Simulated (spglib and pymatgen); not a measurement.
**Y3AlFeS7: a form to analyse**

```yaml
crystal:
  lattice:
    - [9.51699, 0.00000, 0.00000]
    - [-4.75849, 8.24196, 0.00000]
    - [0.00000, 0.00000, 6.19602]
  atoms:
    - { symbol: Y, position: [0.37450, 0.15290, 0.77721] }
    - { symbol: Y, position: [0.22160, 0.37450, 0.27721] }
    - { symbol: Y, position: [0.84710, 0.22160, 0.77721] }
    - { symbol: Y, position: [0.62550, 0.84710, 0.27721] }
    - { symbol: Y, position: [0.77840, 0.62550, 0.77721] }
    - { symbol: Y, position: [0.15290, 0.77840, 0.27721] }
    - { symbol: Al, position: [0.66667, 0.33333, 0.34977] }
    - { symbol: Al, position: [0.33333, 0.66667, 0.84977] }
    - { symbol: Fe, position: [0.00000, 0.00000, 0.92906] }
    - { symbol: Fe, position: [0.00000, 0.00000, 0.42906] }
    - { symbol: S, position: [0.21516, 0.09170, 0.17454] }
    - { symbol: S, position: [0.12346, 0.21516, 0.67454] }
    - { symbol: S, position: [0.90830, 0.12346, 0.17454] }
    - { symbol: S, position: [0.78484, 0.90830, 0.67454] }
    - { symbol: S, position: [0.87654, 0.78484, 0.17454] }
    - { symbol: S, position: [0.09170, 0.87654, 0.67454] }
    - { symbol: S, position: [0.51891, 0.42999, 0.50398] }
    - { symbol: S, position: [0.08892, 0.51891, 0.00398] }
    - { symbol: S, position: [0.57001, 0.08892, 0.50398] }
    - { symbol: S, position: [0.48109, 0.57001, 0.00398] }
    - { symbol: S, position: [0.91108, 0.48109, 0.50398] }
    - { symbol: S, position: [0.42999, 0.91108, 0.00398] }
    - { symbol: S, position: [0.66667, 0.33333, 0.98876] }
    - { symbol: S, position: [0.33333, 0.66667, 0.48876] }
```

Task: Convert this structure to an XYZ file.

Result: 
```xyz
24
Lattice="9.5170 0.0000 0.0000 -4.7585 8.2420 0.0000 0.0000 0.0000 6.1960" Properties=species:S:1:pos:R:3 pbc="T T T"
Y      2.8365     1.2602     4.8156
Y      0.3269     3.0866     1.7176
Y      7.0074     1.8264     4.8156
Y      1.9220     6.9818     1.7176
Y      4.4316     5.1553     4.8156
Y     -2.2489     6.4155     1.7176
Al     4.7585     2.7473     2.1672
Al     0.0000     5.4946     5.2652
Fe     0.0000     0.0000     5.7565
Fe     0.0000     0.0000     2.6585
S      1.6113     0.7558     1.0815
S      0.1511     1.7733     4.1795
S      8.0568     1.0176     1.0815
S      3.1472     7.4862     4.1795
S      4.6074     6.4686     1.0815
S     -3.2983     7.2244     4.1795
S      2.8924     3.5440     3.1227
S     -1.6230     4.2768     0.0247
S      5.0016     0.7329     3.1227
S      1.8661     4.6980     0.0247
S      6.3815     3.9651     3.1227
S     -0.2431     7.5091     0.0247
S      4.7585     2.7473     6.1264
S      0.0000     5.4946     3.0284
```

Structure: Materials Project mp-1191008, relaxed with DFT. By spglib and pymatgen, symprec 0.01 Å.
